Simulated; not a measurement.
# KSrCeNbO6 (F-43m): excitons and absorption by GW and BSE

Aim: the lowest excitons of KSrCeNbO6 (F-43m), their binding, and the absorption edge.

Calculated with an electronic-structure code; G0W0 and the Bethe-Salpeter equation on PBE, plane waves, PAW.

In doubt: one-shot GW on d or f shells is unsure, so the values of those runs are not to be relied on.

## (1) The structure

Symmetry: F-43m, No. 216, cubic system. The conventional cell has a = 8.506 Å, b = 8.506 Å, c = 8.506 Å, α = 90.00°, β = 90.00°, γ = 90.00°. K has 12 O at 3.01 Å nearest. Sr has 12 O at 3.01 Å nearest. Nearest to Ce lie 6 O at 2.24 Å. Nearest to Nb lie 6 O at 2.02 Å. Nearest to O lie 1 Nb at 2.02 Å and 1 Ce at 2.24 Å and 2 K at 3.01 Å and 2 Sr at 3.01 Å. Farther neighbours and most contacts between anions are not listed.

The cell and positions are those that the Materials Project relaxed with its own functionals (PBE, PBE+U or r2SCAN), kept fixed. Spin-orbit coupling is left out unless a step names it.

## (2) G0W0 for the gap opening

Now the one-shot GW correction: screening in the RPA, then the self-energy of the levels asked for. This step takes PAW set soft_1 files.

This step: G0W0 on PBE, plane waves, PAW; PAW set soft_1.

File input.yaml:

```yaml
crystal:
  lattice:
    - [0.0, 4.25313035, 4.25313035]
    - [4.25313035, 0.0, 4.25313035]
    - [4.25313035, 4.25313035, 0.0]
  atoms:
    - { symbol: K, position: [0.75, 0.75, 0.75] }
    - { symbol: Sr, position: [0.25, 0.25, 0.25] }
    - { symbol: Ce, position: [0.0, 0.0, 0.0] }
    - { symbol: Nb, position: [0.5, 0.5, 0.5] }
    - { symbol: O, position: [0.73719106, 0.26280894, 0.26280894] }
    - { symbol: O, position: [0.26280894, 0.73719106, 0.73719106] }
    - { symbol: O, position: [0.73719106, 0.73719106, 0.26280894] }
    - { symbol: O, position: [0.26280894, 0.26280894, 0.73719106] }
    - { symbol: O, position: [0.26280894, 0.73719106, 0.26280894] }
    - { symbol: O, position: [0.73719106, 0.26280894, 0.73719106] }
kpoints:
  mp_grid: { grid: [4, 4, 4] }
hamiltonian:
  xc: pbe
  pseudopotentials: { kind: paw, paw: { folder: soft_1 } }
scf:
  occupations: { method: fixed }
gw:
  n_empty_bands: 843
  ecut_chi: 180.0
  qp_bands: [v3, c3]
  qp_kpoints: band_edges
  screening: { model: contour_deformation }
```

Run with:

```console
dft run input.yaml --threads 2 --pin off --max-ram 92160MiB --backend cuda --events-out ev --progress --plain --runs-dir out --devices 1 --max-vram 13GiB
```

Numbers of over 12 decimals in the logs are rounded to 6 here.

What it wrote:

```text
GPUs: using 1 of 1 available (devices: 1).
Engine: dft, x86_64-unknown-linux-gnu
Pseudopotentials: kind: paw
Pseudopotential: K, paw, valence charge 9, recommended cutoff 420 eV (normal), soft_1/K.paw
Pseudopotential: Sr, paw, valence charge 10, recommended cutoff 420 eV (normal), soft_1/Sr.paw
Pseudopotential: Ce, paw, valence charge 12, recommended cutoff 420 eV (normal), soft_1/Ce.paw
Pseudopotential: Nb, paw, valence charge 13, recommended cutoff 420 eV (normal), soft_1/Nb.paw
Pseudopotential: O, paw, valence charge 6, recommended cutoff 420 eV (normal), soft_1/O.paw
Functional definition: PBE
  parameter kappa = 0.804
  parameter beta = 0.066725
  exchange = pbe_x(kappa = kappa, mu = beta*pi^2/3)
  correlation = pbe_c(beta = beta)
device memory: the entry about to start is reckoned to put 2.5 GiB on a device that reports 59.3 GiB free (of which the cap on the GPU budget leaves the run 13.0 GiB)
GPU FFT provider: cuFFT
GPU libraries: cuBLAS 13.8.2, cuFFT 12.4.0, cuSOLVER 12.3.4
Crystal: 10 atoms, lattice volume = 153.871 Å³
Basis set: ecut = 420 eV, 2975 PW (Γ)
Bands: 50, of which v1, the nominal top of the filled ones, is band 40 counted from 1 (39 counted from 0)
Symmetry: 24 space group operations
Space group: F-43m (ITA 216), of the structure as read, at distance tolerance 5.4e-5 Å
k-points: 8 of 64 (time reversal used)
Non-local potential: K, projectors of the file, l = 0: 3, l = 1: 2, l = 2: 2
Non-local potential: Sr, projectors of the file, l = 0: 3, l = 1: 2, l = 2: 2
Non-local potential: Ce, projectors of the file, l = 0: 3, l = 1: 2, l = 2: 2, l = 3: 3
[...]
0    42     10.0774   -23.5356   -12.3404   -37.6693  0.5607    12.1785    11.8707  root ?
     0    43     10.0774   -23.5356   -12.3404   -37.6693  0.5607    12.1785    11.8707  root ?
     1    38      7.5006   -25.1503     4.4201   -20.2363  0.6984     7.0001     7.0067  root
     1    39      7.5006   -25.1503     4.4201   -20.2363  0.6984     7.0001     7.0067  root
     1    40      7.5448   -25.3420     4.3862   -20.4924  0.6961     7.0757     7.0814  root
     1    41      9.7801   -22.5563   -13.0639   -37.4764  0.5613    11.9493    11.6363  root ?
     1    42      9.9247   -22.2766   -11.5791   -35.6582  0.5828    11.9832    11.7271  root ?
     1    43      9.9247   -22.2766   -11.5791   -35.6582  0.5828    11.9832    11.7271  root ?
     2    38      7.1547   -24.8228     4.2812   -20.0772  0.6915     6.6839     6.6904  root
     2    39      7.1547   -24.8228     4.2812   -20.0772  0.6915     6.6839     6.6904  root
[...]
2    41      9.7829   -22.5735   -13.0756   -37.5052  0.5610    11.9528    11.6390  root ?
     2    42      9.8615   -22.4421   -11.6074   -35.8872  0.5846    11.9594    11.6992  root ?
[...]
6    40      7.6747   -25.3724     4.4811   -20.4031  0.6991     7.1803     7.1865  root
[...]
6    43     10.0426   -23.4877   -12.4335   -37.7369  0.5618    12.1685    11.8583  root ?
     7    38      7.1262   -25.8699     3.9716   -21.5403  0.6961     6.7647     6.7682  root
     7    39      7.4399   -25.9152     4.1233   -21.3457  0.7073     6.9889     6.9938  root
     7    40      7.4742   -25.7638     4.2057   -21.1064  0.7041     7.0175     7.0226  root
     7    41      9.7865   -22.6073   -13.0965   -37.5598  0.5605    11.9577    11.6426  root ?
     7    42     10.0098   -23.0605   -12.0381   -36.9020  0.5696    12.0986    11.8132  root ?
     7    43     10.0160   -23.0860   -11.9959   -36.8805  0.5694    12.0989    11.8145  root ?
[key lines of the parts left out:]
SCF converged after 12 iterations
Free energy (F): -19628.123554 eV
Fermi energy:    7.714596 eV
```

Run time: 61 s. Hardware: 1 × NVIDIA H100 80GB HBM3 (shared by 6 runs) with 2 threads of AMD EPYC 7R13 (Zen 3), shared host; peak memory 2.6 GiB.

This step gave:

```
bands summed                                 : 883
RPA ε∞ on this mesh (eigenvalues)            : 5.324, 5.324, 5.324
plane waves in the screening matrix          : 869
q-points in the mesh                         : 64
G0W0 gap on the mesh                         : 4.401 eV
k of the valence top                         : 0, 0, 0
k of the conduction bottom                   : 0, 0, 0
starting gap on the mesh                     : 2.060 eV
Z at the valence top                         : 0.6994
Z at the conduction bottom                   : 0.5619
least direct G0W0 gap on the computed points : 4.401 eV
```

The gap on the mesh goes from 2.06 eV to 4.40 eV, a correction of +2.34 eV. The program marks an edge row as in doubt. Between the two edge states, bare exchange in place of the xc potential would open the gap by 19.86 eV, and correlation takes back 17.52 eV.

The least gap on the mesh changes by +2.341 eV; this is taken as a rigid shift (scissors) of the empty bands in the next step.

## (3) Excitons and spectrum

Light makes an electron and a hole together. The Bethe-Salpeter equation adds their screened attraction and their exchange, in a window of bands around the gap. The screening is rebuilt for this mesh, statically, with 250 empty bands and 150 eV, which need not match the G0W0 run that gave the shift.

This step: Bethe-Salpeter equation with static RPA screening on PBE, plane waves, PAW; PAW set soft_1.

Edit input.yaml of step 2 so:

```diff
@@ -24,6 +24,14 @@
 gw:
-  n_empty_bands: 843
-  ecut_chi: 180.0
-  qp_bands: [v3, c3]
-  qp_kpoints: band_edges
-  screening: { model: contour_deformation }
+  n_empty_bands: 250
+  ecut_chi: 150
+  qp_bands: [v1, c1]
+  qp_kpoints: []
+  bse:
+    transition_bands: [v18, c7]
+    qp_source: scissors
+    spin: both
+    broadening: 0.15
+    e_max: 10
+    de: 0.1
+    n_excitons: 12
+    scissors: 2.341
```

What it wrote:

```text
GPUs: using 1 of 1 available (devices: 1).
[...]
GPU FFT provider: cuFFT
GPU libraries: cuBLAS 13.8.2, cuFFT 12.4.0, cuSOLVER 12.3.4
Crystal: 10 atoms, lattice volume = 153.871 Å³
Basis set: ecut = 420 eV, 2975 PW (Γ)
Bands: 50, of which v1, the nominal top of the filled ones, is band 40 counted from 1 (39 counted from 0)
[... 1 set-up line left out ...]
[...]
k-points: 8 of 64 (time reversal used)
[...]
GPU buffer pool allocated for 91125 grid points (all kernels)
[...]
SCF iter   1: F=—  HF=-19633.041409 eV  |F-HF|=—  |Δ(HF+E_count)|=         —  Δρ=1.22e-1  dr2=5.39e1  ethr=3.10e-3  ⟨swp⟩=4.4  Hψ=1416  notcnv=0  defer=37
[...]
SCF iter  12: F=-19628.123554 eV  HF=-19628.123554 eV  |F-HF|=3.99e-8  |Δ(HF+E_count)|=   2.84e-7  Δρ=5.06e-6  dr2=4.66e-8  ethr=1.25e-10  ⟨swp⟩=11.2  Hψ=2053  notcnv=0
SCF 1 converged in 12 iterations: F = -19628.123554 eV  dr2 = 4.66e-8
[...]
NSCF: frozen V_eff on 8 k-points
[...]
G₀W₀ screening: q 1/8
[... further progress lines ...]
BSE kernel: spin channel 1/2
BSE solve: spin channel 1/2
BSE kernel: spin channel 2/2
BSE solve: spin channel 2/2
[...]
SCF converged after 12 iterations
Free energy (F): -19628.123554 eV
[...]
Internal energy: -19628.123554 eV  (E = F + TS)
E sigma→0 (E₀):  -19628.123554 eV
Fermi energy:    7.714596 eV
[...]
--- Band table (eV; the first three rows and the last of 8) ---
  k-point 0: bands = [... 36 lower, 7.0728, 7.7146, 7.7146, 7.7146, 9.7750, 10.0774, 10.0774, 10.0774, ... 6 higher]
  k-point 1: bands = [... 36 lower, 6.7927, 7.5006, 7.5006, 7.5448, 9.7801, 9.9247, 9.9247, 10.1079, ... 6 higher]
  k-point 2: bands = [... 36 lower, 7.0307, 7.1547, 7.1547, 7.2633, 9.7829, 9.8615, 9.8615, 10.1364, ... 6 higher]
  k-point 7: bands = [... 36 lower, 6.9893, 7.1262, 7.4399, 7.4742, 9.7865, 10.0098, 10.0160, 10.0436, ... 6 higher]
--- G₀W₀: static screening alone, 64 q-points, 250 empty bands' worth ---
[...]
no quasiparticle row is asked (gw.qp_kpoints: []): no self-energy is formed
--- BSE, the full Hamiltonian: transition bands 23..47 (1-based), QP source scissors Δ = 2.3410 eV, η = 0.1500 eV ---
  direct gap over the transition bands E_g = 4.4014 eV
  independent-particle ε₂ (isotropic): the first peak in photon energy that reaches 0.5 of the largest value on the photon grid stands at 5.3000 eV
  singlet: D = 8064 transitions (at most N_k N_v N_c = 64·18·7), matrices of 43.36 MB by symmetry, their asymmetry as assembled 6.02e-13
    solver: dense (8064 poles)
    ε₂ (isotropic): the first peak in photon energy that reaches 0.5 of the largest value on the photon grid stands at 4.0000 eV
    lowest excitons Ω (binding E_g − Ω): Ω1 = 3.6888 eV (0.7126 eV) Ω2 = 3.6888 eV (0.7126 eV) Ω3 = 3.6888 eV (0.7126 eV)
  triplet (exchange-off; dark — its exciton energies are the physical product): D = 8064 transitions (at most N_k N_v N_c = 64·18·7), matrices of 43.36 MB by symmetry, their asymmetry as assembled 6.04e-13
    solver: dense (8064 poles)
[...]
```

The job ended after 32 s (1 × NVIDIA H100 80GB HBM3 (shared by 6 runs) with 2 threads; peak memory 2.2 GiB; 56 s of CPU time).

bse_excitons.tsv:

```text
# bse excitons: channel = singlet, n_excitons = 12 (ranked ascending in energy_ev)
# transition_bands = [23, 47] (1-based inclusive; [v18, c7]), kernel dimension D = 8064 (at most N_k N_v N_c = 64 x 18 x 7), memory of the matrices that symmetry leaves = 43356672 bytes
# qp_source = scissors, shift_ev = 2.341000
# broadening_ev = 0.150000
# hamiltonian = full (excitation and de-excitation coupled)
# exchange_cutoff = 680.400 eV
# solver = dense
# direct_gap_ev = 4.401378
# matrix_asymmetry = 6.023003e-13
# rank	energy_ev	weight_ang2	binding_ev
1	3.688805	0.000000e0	0.712573
2	3.688805	0.000000e0	0.712573
3	3.688805	0.000000e0	0.712573
4	3.929008	1.324001e-1	0.472370
5	3.929008	1.324001e-1	0.472370
6	3.929008	1.324001e-1	0.472370
7	3.940785	0.000000e0	0.460593
8	3.940785	0.000000e0	0.460593
9	3.940785	0.000000e0	0.460593
10	3.947154	0.000000e0	0.454224
11	3.947154	0.000000e0	0.454224
12	3.957379	0.000000e0	0.443999
```

This step gave:

- RPA ε∞ on this mesh (eigenvalues): 5.327, 5.327, 5.327
- lowest singlet exciton: 3.689 eV
- binding of the lowest state below the direct gap: 0.7126 eV
- direct gap of the transition levels: 4.401 eV
- transitions in the window: 8064
- lowest triplet exciton: 3.686 eV
- triplet binding: 0.7156 eV

The binding is 2.0 times the screened Coulomb term of one mesh cell (0.36 eV), so it is not shown settled.

The lowest singlet stands at 3.689 eV, 0.713 eV under the least direct gap on its mesh.

The ε₂ has structure finer than the step of the table below, so its rows give means over 0.25 eV, whole bins alone (the curve runs from 0 to 10 eV). Peaks (eV: height): BSE xx=yy=zz 4.000: 2.73, 5.200: 5.15; no interaction, no local fields xx=yy=zz 6.200: 4.12.

Lorentzian half-width 0.15 eV; transition window only. Limits: finite bands, cutoff and mesh; f levels unsure; no spin polarisation; f levels unsure; no spin-orbit coupling; exciton not shown settled in the k mesh. ε₂ against photon energy; means over each step:

```
photon energy (eV)  BSE xx=yy=zz  no interaction, no local fields xx=yy=zz
              0.25       0.00338                                   0.00217
              0.50       0.00687                                   0.00438
              0.75        0.0106                                   0.00671
              1.00        0.0147                                   0.00921
              1.25        0.0194                                    0.0120
              1.50        0.0250                                    0.0150
              1.75        0.0318                                    0.0186
              2.00        0.0405                                    0.0228
              2.25        0.0518                                    0.0278
              2.50        0.0677                                    0.0340
              2.75        0.0911                                    0.0419
              3.00         0.129                                    0.0524
              3.25         0.201                                    0.0668
              3.50         0.378                                    0.0878
              3.75          1.07                                     0.121
              4.00          2.34                                     0.181
              4.25          2.32                                     0.317
              4.50          2.12                                     0.801
              4.75          2.61                                      1.79
              5.00          3.92                                      2.18
              5.25          4.62                                      2.95
              5.50          3.45                                      3.32
              5.75          2.93                                      3.78
              6.00          2.38                                      3.79
              6.25          1.36                                      3.97
              6.50         0.812                                      3.18
              6.75         0.739                                      2.06
              7.00         0.499                                      1.36
              7.25         0.283                                      1.34
              7.50         0.226                                     0.884
              7.75         0.232                                     0.504
              8.00         0.238                                     0.467
              8.25         0.199                                     0.462
              8.50         0.139                                     0.414
              8.75        0.0884                                     0.360
              9.00        0.0567                                     0.222
              9.25        0.0372                                     0.114
              9.50        0.0283                                    0.0685
              9.75        0.0233                                    0.0468
```

## (4) What came out

```json
{
  "direct gap of the transition levels": "4.401 eV",
  "lowest singlet exciton": "3.689 eV (not shown settled in the k mesh)",
  "binding of the lowest state below the direct gap": "0.713 eV (not shown settled in the k mesh)",
  "lowest triplet exciton": "3.686 eV (not shown settled in the k mesh)",
  "BSE settings": "4×4×4 mesh, bands v18 to c7, scissors 2.341 eV, screening to 150 eV, broadening 0.15 eV",
  "known limits": "not at the basis limit; f levels unsure; no spin polarisation; f levels unsure; no spin-orbit coupling"
}
```

**Reading.** The lowest singlet lies at 3.689 eV, 0.713 eV below the direct gap of 4.401 eV; all 12 listed states are dark or nearly so. The lowest triplet lies 3 meV below the lowest singlet, which need not be its partner. Averaged over the axes and within the window, the tallest peak of ε₂ lies at 6.2 eV without the electron-hole interaction and at 5.2 eV with it (not always the same feature), and its height goes from 4.1 to 5.2; the share of the area under ε₂ that lies below the direct gap goes from 3 % (broadening alone) to 22 %. One cell of this mesh carries a screened Coulomb term of about 0.36 eV (Madelung constant of a cube times e² over ε∞ and the supercell's size), and the binding is 2.0 times that, so this mesh alone does not show it settled. Screening is static and electronic alone, with no phonons, and the spectrum holds only transitions inside the band window. Empty 4f levels lie among the conduction bands. Their place in the start is unsure; it enters the screening, and the edge itself where they lie low. The runs have no spin polarisation. For a closed low-spin shell that is the natural state; where a d or f shell is open it is a constraint, and the gap is then not the crystal's own. The compound holds f electrons or empty f levels, where one-shot G0W0 is unsure. The many-body steps are scalar-relativistic: spin-orbit coupling is not in them. The program marks a band-edge row as in doubt, so the gap is less sure than its digits.

[Paths, hosts, dates, memory and timing lines, banners, echoed tables and standing remarks are left out of the program output.]

[Logs are printed without paths, hosts, clocks, repeated set-up lines and the standing remarks that a program may print on its own settings, such as how far it seeks lower states.]

[Runs of the session that timed out or met a known fault of the program may be left out.]

[Cells called generated may have been cut or substituted from an entry of the Crystallography Open Database or the Materials Project.]

[Hosts, paths, dates, database ids (printed as entryN), source tags and the programs' standing remarks are cut or masked in the printed files.]
